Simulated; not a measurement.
**Te2Mo (P6_3/mmc): excitons and absorption by GW and BSE**

Wanted: the optical gap of Te2Mo (P6_3/mmc), as against its quasiparticle gap.

Method: G0W0 and the Bethe-Salpeter equation on PBE, plane waves, PAW.

## Step 1: Starting point

The structure is hexagonal, space group P6_3/mmc (No. 194). Conventional cell: a = 3.518 Å, b = 3.518 Å, c = 13.974 Å, α = 90.00°, β = 90.00°, γ = 120.00°. Te has 3 Mo at 2.72 Å nearest. Mo has 6 Te at 2.72 Å nearest. Farther neighbours and most contacts between anions are not listed.

The cell and positions come from the Crystallography Open Database and are kept as given unless a step says otherwise. Spin-orbit coupling is left out unless a step names it. The default PAW set here is soft_2. Its files were made with PBE.

## Step 2: The shift of the conduction bands

G0W0 replaces the xc potential by the self-energy, built once from these orbitals. Only a window of levels is corrected, while the sums run over the empty bands that the input names.

This step: G0W0 on PBE, plane waves, PAW.

The input, input.yaml:

```yaml
crystal:
  lattice:
    - [3.5182, 0.0, 0.0]
    - [-1.7591, 3.0468505756, 0.0]
    - [0.0, 0.0, 13.9736]
  atoms:
    - { symbol: Te, position: [0.3333333333, 0.6666666667, 0.621] }
    - { symbol: Te, position: [0.6666666667, 0.3333333333, 0.121] }
    - { symbol: Te, position: [0.3333333333, 0.6666666667, 0.879] }
    - { symbol: Te, position: [0.6666666667, 0.3333333333, 0.379] }
    - { symbol: Mo, position: [0.3333333333, 0.6666666667, 0.25] }
    - { symbol: Mo, position: [0.6666666667, 0.3333333333, 0.75] }
kpoints:
  mp_grid: { grid: [6, 6, 2] }
hamiltonian:
  xc: pbe
scf:
  occupations: { method: fixed }
gw:
  n_empty_bands: 624
  ecut_chi: 150
  qp_bands: [v2, c2]
  qp_kpoints: band_edges
  screening: { model: contour_deformation }
```

Command:

```
$ dft run input.yaml --threads 3 --pin off --max-ram 92160MiB --backend cuda --events-out ev --progress --plain --runs-dir out --devices 1 --max-vram 13GiB  # rebuilt from the run's record
```

Numbers of over 12 decimals in the logs are rounded to 6 here.

Log:

```text
GPUs: using 1 of 1 available (devices: 1).
Engine: dft, x86_64-unknown-linux-gnu
Pseudopotentials: kind: paw
Pseudopotential: Te, paw, valence charge 16, recommended cutoff 420 eV (normal), Te.paw
Pseudopotential: Mo, paw, valence charge 14, recommended cutoff 420 eV (normal), Mo.paw
Functional definition: PBE
  parameter kappa = 0.804
  parameter beta = 0.066725
  exchange = pbe_x(kappa = kappa, mu = beta*pi^2/3)
  correlation = pbe_c(beta = beta)
device memory: the entry about to start is reckoned to put 2.7 GiB on a device that reports 72.1 GiB free (of which the cap on the GPU budget leaves the run 13.0 GiB)
GPU FFT provider: cuFFT
GPU libraries: cuBLAS 13.8.2, cuFFT 12.4.0, cuSOLVER 12.3.4
Crystal: 6 atoms, lattice volume = 149.789 Å³
Basis set: ecut = 420 eV, 2909 PW (Γ)
Bands: 56, of which v1, the nominal top of the filled ones, is band 46 counted from 1 (45 counted from 0)
Symmetry: 24 space group operations
Space group: P63/mmc (ITA 194), of the structure as read, at distance tolerance 5.3e-5 Å
k-points: 14 of 72
Non-local potential: Te, projectors of the file, l = 0: 2, l = 1: 2, l = 2: 2, l = 3: 2
Non-local potential: Mo, projectors of the file, l = 0: 3, l = 1: 2, l = 2: 2, l = 3: 1
PAW form: soft (Blöchl's): semilocal exchange-correlation on the pseudo side does not see the compensation charge
PAW one-centre angular grid: Te, 590 points (default); XC on 64 Gauss nodes
PAW one-centre angular grid: Mo, 590 points (default); XC on 64 Gauss nodes
Initial density: superposition of atomic densities (neutral atoms: chi_scale 0, normalization atom), corrected by the library's trained network
[...]
gw.qp_kpoints: band_edges: 13 of 14 stored k-points solved, in 1 pass; an edge of the gap read off the rows below is read off those points alone
    valence top: of the k-points left out ik 5 came nearest to being solved in a further pass, in band 46 (counted from 1, as in the quasiparticle table): it holds the edge there only if its correction is more favourable than any solved in that band by at least 0.767 eV; those differ by 0.483 eV
    conduction bottom: of the k-points left out ik 5 came nearest to being solved in a further pass, in band 47 (counted from 1, as in the quasiparticle table): it holds the edge there only if its correction is more favourable than any solved in that band by at least 0.466 eV; those differ by 0.301 eV
    ik  band        ε_KS         Σx   Σc(E_QP)       V_xc       Z   E_QP_lin       E_QP  E_QP is
     0    45     12.1533   -16.2237     1.0205   -14.7039  0.7657    11.6489    11.6541  root
     0    46     12.4768   -18.8277     0.2532   -18.5220  0.7227    12.4243    12.4243  root
     0    47     15.3790   -12.6210    -4.1550   -16.8236  0.7291    15.4267    15.4266  root
     0    48     15.3790   -12.6210    -4.1550   -16.8236  0.7291    15.4267    15.4266  root
     1    45     12.3955   -18.2145     0.4526   -17.6124  0.7320    12.2457    12.2461  root
     1    46     12.3955   -18.2145     0.4526   -17.6124  0.7320    12.2457    12.2461  root
     1    47     15.4167   -12.5953    -4.1814   -16.8153  0.7268    15.4554    15.4553  root
     1    48     15.4167   -12.5953    -4.1814   -16.8153  0.7268    15.4554    15.4553  root
[...]
13    45     12.2673   -18.0639     0.1992   -17.8507  0.7154    12.2534    12.2534  root
    13    46     12.2673   -18.0639     0.1992   -17.8507  0.7154    12.2534    12.2534  root
    13    47     13.4563   -15.3359    -4.0305   -19.6408  0.7063    13.7323    13.7306  root
    13    48     13.4563   -15.3359    -4.0305   -19.6408  0.7063    13.7323    13.7306  root
[key lines of the parts left out:]
SCF converged after 7 iterations
Free energy (F): -37833.393800 eV
Fermi energy:    12.476785 eV
```

Run time: 1.7 min. Hardware: 1 × NVIDIA H100 80GB HBM3 (shared by 6 runs) with 3 threads of AMD EPYC 7R13 (Zen 3), shared host; peak memory 2.5 GiB.

The column dr2 measures how far the density is from self-consistency, as an energy; F and HF (Harris–Foulkes) agree once it is small.

Numbers from this step:

| Item | Value |
| --- | --- |
| bands summed | 670 |
| RPA ε∞ on this mesh (eigenvalues) | 10.66, 19.59, 19.59 |
| plane waves in the screening matrix | 639 |
| q-points in the mesh | 72 |
| G0W0 gap on the mesh | 1.004 eV |
| k of the valence top | 0, 0, 0 |
| k of the conduction bottom | 0.1667, 0.1667, 0 |
| starting gap on the mesh | 0.8260 eV |
| Z at the valence top | 0.7227 |
| Z at the conduction bottom | 0.7360 |
| least direct G0W0 gap on the computed points | 1.309 eV |

The gap on the mesh goes from 0.83 eV to 1.00 eV, a correction of +0.18 eV. Between the two edge states, bare exchange in place of the xc potential would open the gap by 4.04 eV, and correlation takes back 3.86 eV.

The least gap on the mesh changes by +0.178 eV and the levels at the start's least direct gap part by 0.270 eV; the latter is taken as a rigid shift (scissors) of the empty bands in the next step.

## Step 3: The Bethe-Salpeter equation

Light makes an electron and a hole together. The Bethe-Salpeter equation adds their screened attraction and their exchange, in a window of bands around the gap. The screening is rebuilt for this mesh, statically, with 243 empty bands and 150 eV, which need not match the G0W0 run that gave the shift.

This step: Bethe-Salpeter equation with static RPA screening on PBE, plane waves, PAW.

Edit input.yaml of step 2 so:

```diff
@@ -19,6 +19,14 @@
 gw:
-  n_empty_bands: 624
+  n_empty_bands: 243
   ecut_chi: 150
-  qp_bands: [v2, c2]
-  qp_kpoints: band_edges
-  screening: { model: contour_deformation }
+  qp_bands: [v1, c1]
+  qp_kpoints: []
+  bse:
+    transition_bands: [v14, c6]
+    qp_source: scissors
+    spin: both
+    broadening: 0.15
+    e_max: 7
+    de: 0.05
+    n_excitons: 12
+    scissors: 0.27
```

Log:

```text
GPUs: using 1 of 1 available (devices: 1).
[...]
GPU FFT provider: cuFFT
GPU libraries: cuBLAS 13.8.2, cuFFT 12.4.0, cuSOLVER 12.3.4
Crystal: 6 atoms, lattice volume = 149.789 Å³
Basis set: ecut = 420 eV, 2909 PW (Γ)
Bands: 56, of which v1, the nominal top of the filled ones, is band 46 counted from 1 (45 counted from 0)
Symmetry: 24 space group operations
[...]
k-points: 14 of 72
[...]
GPU buffer pool allocated for 55296 grid points (all kernels)
[...]
SCF iter   1: F=—  HF=-37833.381216 eV  |F-HF|=—  |Δ(HF+E_count)|=         —  Δρ=4.19e-3  dr2=8.71e-3  ethr=1.77e-3  ⟨swp⟩=5.0  Hψ=2460  notcnv=0  defer=95
[...]
SCF iter   7: F=-37833.393800 eV  HF=-37833.393800 eV  |F-HF|=1.89e-8  |Δ(HF+E_count)|=   3.60e-7  Δρ=4.25e-6  dr2=3.42e-8  ethr=1.09e-10  ⟨swp⟩=10.9  Hψ=2886  notcnv=0
SCF 1 converged in 7 iterations: F = -37833.393800 eV  dr2 = 3.42e-8
[...]
NSCF: frozen V_eff on 14 k-points
[...]
G₀W₀ screening: q 1/14
[... further progress lines ...]
BSE kernel: spin channel 1/2
BSE solve: spin channel 1/2
BSE kernel: spin channel 2/2
BSE solve: spin channel 2/2
SCF converged after 7 iterations
Free energy (F): -37833.393800 eV
[...]
Internal energy: -37833.393800 eV  (E = F + TS)
E sigma→0 (E₀):  -37833.393800 eV
Fermi energy:    12.476785 eV
[...]
--- Band table (eV; the first three rows and the last of 14) ---
  k-point 0: bands = [... 42 lower, 11.4630, 11.4630, 12.1533, 12.4768, 15.3790, 15.3790, 15.5118, 15.5118, ... 6 higher]
  k-point 1: bands = [... 42 lower, 11.4454, 11.4454, 12.3955, 12.3955, 15.4167, 15.4167, 15.4167, 15.4167, ... 6 higher]
  k-point 2: bands = [... 42 lower, 11.2493, 11.4875, 12.0321, 12.1938, 14.2805, 14.5480, 14.5744, 14.8163, ... 6 higher]
  k-point 13: bands = [... 42 lower, 10.4828, 10.4828, 12.2673, 12.2673, 13.4563, 13.4563, 14.1035, 14.1035, ... 6 higher]
--- G₀W₀: static screening alone, 72 q-points, 243 empty bands' worth ---
[...]
bands read: the sum over 289 bands ends inside a degenerate multiplet in 8 slots, whose members it reads at an even weight; the widest, k=1: bands 289 to 292 (counted from 1) at 1/4 each
  no quasiparticle row is asked (gw.qp_kpoints: []): no self-energy is formed
--- BSE, the full Hamiltonian: transition bands 33..52 (1-based), QP source scissors Δ = 0.2700 eV, η = 0.1500 eV ---
  direct gap over the transition bands E_g = 1.3089 eV
  independent-particle ε₂ (isotropic): the first peak in photon energy that reaches 0.5 of the largest value on the photon grid stands at 2.0500 eV
  singlet: D = 6076 transitions (at most N_k N_v N_c = 72·14·8), matrices of 24.64 MB by symmetry, their asymmetry as assembled 4.75e-13
    solver: dense (6076 poles)
    ε₂ (isotropic): the first peak in photon energy that reaches 0.5 of the largest value on the photon grid stands at 1.9000 eV
    lowest excitons Ω (binding E_g − Ω): Ω1 = 1.2087 eV (0.1001 eV) Ω2 = 1.2087 eV (0.1001 eV) Ω3 = 1.2089 eV (0.0999 eV)
  triplet (exchange-off; dark — its exciton energies are the physical product): D = 6076 transitions (at most N_k N_v N_c = 72·14·8), matrices of 24.64 MB by symmetry, their asymmetry as assembled 4.75e-13
    solver: dense (6076 poles)
[...]
```

The job ended after 58 s (1 × NVIDIA H100 80GB HBM3 (shared by 6 runs) with 3 threads; peak memory 2.3 GiB).

This step gave:

```
RPA ε∞ on this mesh (eigenvalues)                              : 10.66, 19.55, 19.55
lowest singlet exciton                                         : 1.209 eV
binding of the lowest state below the direct gap               : 0.1001 eV
first strong exciton (over a fiftieth of the strongest listed) : 1.209 eV
direct gap of the transition levels                            : 1.309 eV
transitions in the window                                      : 6076
lowest triplet exciton                                         : 1.186 eV
triplet binding                                                : 0.1227 eV
```

The binding is 0.83 times the screened Coulomb term of one mesh cell (0.12 eV), so it is not shown settled. The estimate is rough where screening is anisotropic.

The lowest singlet stands at 1.209 eV, 0.100 eV under the least direct gap on its mesh.

Singlet. Exciton lines, with heights relative to the strongest:

| position (eV) | lines merged | label | weight, relative |
| --- | --- | --- | --- |
| 1.209 | 4 | binding 0.100 eV | 100 |
| 1.358 | 4 | 0.049 eV above the gap | 72 |
| 1.378 | 4 | 0.069 eV above the gap | 0.0 |

Labels count from the least direct gap. A state built on deeper or higher bands can be bound though it lies near or above that gap.

The ε₂ has structure finer than the step of the table below, so its rows give means over 0.25 eV, whole bins alone (the curve runs from 0 to 7 eV). Peaks (eV: height): BSE xx=yy 1.900: 17.8, 2.700: 25.6, 3.400: 21.2; BSE zz 1.850: 7.82, 2.600: 11.2, 3.400: 7.61, 4.700: 4.92; no interaction, no local fields xx=yy 2.050: 18.8, 2.700: 22.6, 3.600: 20.8; no interaction, no local fields zz 4.200: 19.3.

Lorentzian half-width 0.15 eV; transition window only. Limits: finite bands, cutoff and mesh; no spin-orbit coupling; exciton not shown settled in the k mesh. The ε₂ by photon energy; means over each step:

| photon energy (eV) | BSE xx=yy | BSE zz | no interaction, no local fields xx=yy | no interaction, no local fields zz |
| --- | --- | --- | --- | --- |
| 0.25 | 0.284 | 0.0770 | 0.223 | 0.0762 |
| 0.50 | 0.664 | 0.170 | 0.504 | 0.165 |
| 0.75 | 1.39 | 0.306 | 0.969 | 0.286 |
| 1.00 | 3.79 | 0.576 | 2.12 | 0.498 |
| 1.25 | 8.96 | 1.42 | 6.15 | 1.07 |
| 1.50 | 10.2 | 2.67 | 10.2 | 2.42 |
| 1.75 | 15.5 | 5.93 | 11.6 | 3.89 |
| 2.00 | 16.6 | 6.42 | 17.1 | 6.27 |
| 2.25 | 16.9 | 8.71 | 15.4 | 6.92 |
| 2.50 | 24.0 | 9.91 | 19.0 | 9.22 |
| 2.75 | 24.9 | 8.41 | 22.4 | 9.85 |
| 3.00 | 18.6 | 6.34 | 21.0 | 8.85 |
| 3.25 | 17.0 | 6.92 | 16.2 | 9.77 |
| 3.50 | 19.5 | 6.78 | 19.3 | 11.4 |
| 3.75 | 15.0 | 4.85 | 19.4 | 11.7 |
| 4.00 | 12.2 | 3.76 | 15.2 | 14.2 |
| 4.25 | 11.5 | 3.55 | 15.8 | 18.0 |
| 4.50 | 9.47 | 4.14 | 12.6 | 14.1 |
| 4.75 | 7.83 | 4.52 | 10.6 | 11.3 |
| 5.00 | 6.56 | 4.24 | 8.45 | 9.33 |
| 5.25 | 5.90 | 3.76 | 7.55 | 7.93 |
| 5.50 | 3.87 | 3.11 | 5.75 | 4.98 |
| 5.75 | 2.54 | 3.09 | 3.80 | 5.08 |
| 6.00 | 1.78 | 2.98 | 2.57 | 4.66 |
| 6.25 | 1.39 | 3.88 | 1.78 | 3.09 |
| 6.50 | 1.19 | 4.08 | 1.53 | 2.64 |
| 6.75 | 0.853 | 3.30 | 1.23 | 2.71 |

## Step 4: The same with G0W0 levels in place of the rigid shift

Each level now takes its own G0W0 correction in place of one rigid shift; window or cutoffs may differ too, as the input shows.

Edit input.yaml of step 3 so:

```diff
@@ -19,14 +19,13 @@
 gw:
-  n_empty_bands: 243
+  n_empty_bands: 447
   ecut_chi: 150
   qp_bands: [v1, c1]
-  qp_kpoints: []
+  screening: { model: contour_deformation }
   bse:
-    transition_bands: [v14, c6]
-    qp_source: scissors
+    transition_bands: [v6, c6]
+    qp_source: gw
     spin: both
     broadening: 0.15
-    e_max: 7
+    e_max: 5
     de: 0.05
     n_excitons: 12
-    scissors: 0.27
```

Log:

```text
GPUs: using 1 of 1 available (devices: 1).
[...]
GPU FFT provider: cuFFT
GPU libraries: cuBLAS 13.8.2, cuFFT 12.4.0, cuSOLVER 12.3.4
Crystal: 6 atoms, lattice volume = 149.789 Å³
Basis set: ecut = 420 eV, 2909 PW (Γ)
Bands: 56, of which v1, the nominal top of the filled ones, is band 46 counted from 1 (45 counted from 0)
Symmetry: 24 space group operations
[...]
k-points: 14 of 72
[...]
GPU buffer pool allocated for 55296 grid points (all kernels)
[...]
SCF iter   1: F=—  HF=-37833.381216 eV  |F-HF|=—  |Δ(HF+E_count)|=         —  Δρ=4.19e-3  dr2=8.71e-3  ethr=1.77e-3  ⟨swp⟩=5.0  Hψ=2460  notcnv=0  defer=95
[...]
SCF iter   7: F=-37833.393800 eV  HF=-37833.393800 eV  |F-HF|=1.89e-8  |Δ(HF+E_count)|=   3.60e-7  Δρ=4.25e-6  dr2=3.42e-8  ethr=1.09e-10  ⟨swp⟩=10.9  Hψ=2886  notcnv=0
SCF 1 converged in 7 iterations: F = -37833.393800 eV  dr2 = 3.42e-8
[...]
0    43     11.4630   -19.7980     0.9311   -18.9191  0.7257    11.5151    11.5152  root
     0    44     11.4630   -19.7980     0.9311   -18.9191  0.7257    11.5151    11.5152  root
     0    45     12.1533   -16.2237     1.0866   -14.7039  0.7659    11.7164    11.7202  root
     0    46     12.4768   -18.8277     0.3292   -18.5220  0.7229    12.5003    12.5003  root
     0    47     15.3790   -12.6210    -4.0814   -16.8236  0.7293    15.5006    15.5001  root
     0    48     15.3790   -12.6210    -4.0814   -16.8236  0.7293    15.5006    15.5001  root
[...]
13    49     14.1035   -12.9151    -3.9687   -17.1476  0.7379    14.3690    14.3673  root
    13    50     14.1035   -12.9151    -3.9687   -17.1476  0.7379    14.3690    14.3673  root
    13    51     14.8592   -14.6258    -4.8241   -19.6958  0.6632    15.1091    15.1051  root
    13    52     14.8592   -14.6258    -4.8241   -19.6958  0.6632    15.1091    15.1051  root
[...]
direct gap over the transition bands E_g = 1.3129 eV
[...]
solver: dense (2604 poles)
[...]
solver: dense (2604 poles)
[...]
[key lines of the parts left out:]
SCF converged after 7 iterations
Free energy (F): -37833.393800 eV
Fermi energy:    12.476785 eV
```

Run time: 2.3 min. Hardware: 1 × NVIDIA H100 80GB HBM3 (shared by 6 runs) with 3 threads; peak memory 2.6 GiB.

Numbers from this step:

```
RPA ε∞ on this mesh (eigenvalues)                              : 10.66, 19.58, 19.58
lowest singlet exciton                                         : 1.215 eV
binding of the lowest state below the direct gap               : 0.09810 eV
first strong exciton (over a fiftieth of the strongest listed) : 1.215 eV
direct gap of the transition levels                            : 1.313 eV
transitions in the window                                      : 2604
lowest triplet exciton                                         : 1.194 eV
triplet binding                                                : 0.1189 eV
```

The binding is 0.81 times the screened Coulomb term of one mesh cell (0.12 eV), so it is not shown settled. The estimate is rough where screening is anisotropic.

The lowest singlet stands at 1.215 eV, 0.098 eV under the least direct gap on its mesh; the first exciton run gave 1.209 eV and 0.100 eV.

[end of part 1 of 2]

[Paths, hosts, dates, memory and timing lines, banners, echoed tables and standing remarks are left out of the program output.]

[Logs are printed without paths, hosts, clocks, repeated set-up lines and the standing remarks that a program may print on its own settings, such as how far it seeks lower states.]

[Runs of the session that timed out or met a known fault of the program may be left out.]

[Cells called generated may have been cut or substituted from an entry of the Crystallography Open Database or the Materials Project.]

[Hosts, paths, dates, database ids (printed as entryN), source tags and the programs' standing remarks are cut or masked in the printed files.]
